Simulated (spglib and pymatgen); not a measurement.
Space group Fm-3c (No. 226); a = b = c = 10.2000 Å, α = β = γ = 90.00°

```json
[
 {"atom": "Dy", "site": "8a", "symmetry": "432", "x": "0.2500", "y": "0.2500", "z": "0.2500"},
 {"atom": "Be", "site": "8b", "symmetry": "m-3.", "x": "0.0000", "y": "0.0000", "z": "0.0000"},
 {"atom": "Be", "site": "96i", "symmetry": "m..", "x": "0.0000", "y": "0.1137", "z": "0.1762"}
]
```

Problem. Decompose the zone-centre vibrations into irreducible representations and say which are IR or Raman active.

Solution. Point group m-3m, 28 atoms in the primitive cell, 84 modes. Γ = 2A1g + 2A2g + 4Eg + 5T1g + 4T2g + A1u + A2u + 2Eu + 7T1u + 6T2u. Acoustic: T1u. IR active: 6T1u. Raman active: 2A1g + 4Eg + 4T2g. Silent: 2A2g + 5T1g + A1u + A2u + 2Eu + 6T2u. (Labels as in phonopy's character tables, standard setting.)

Problem. State what symmetry allows for the dielectric, piezoelectric and elastic tensors.

Solution. 
```
Item                                                                                   Result
------------------------  -------------------------------------------------------------------
Point group                                                                              m-3m
Centre of inversion                                                                       yes
Chiral (Sohncke) group                                                                     no
Spontaneous polarisation                                                            forbidden
Dielectric tensor                                       1 independent; non-zero ε11, ε22, ε33
Piezoelectric tensor                                                                 all zero
Elastic tensor            3 independent; non-zero C11, C12, C13, C22, C23, C33, C44, C55, C66
```

(Cartesian frame: a along x, b in the xy plane; Voigt indices.)

The structure is the DFT-relaxed one (GGA, GGA+U or r2SCAN) of Materials Project entry mp-31189. By spglib and pymatgen, symprec 0.01 Å.
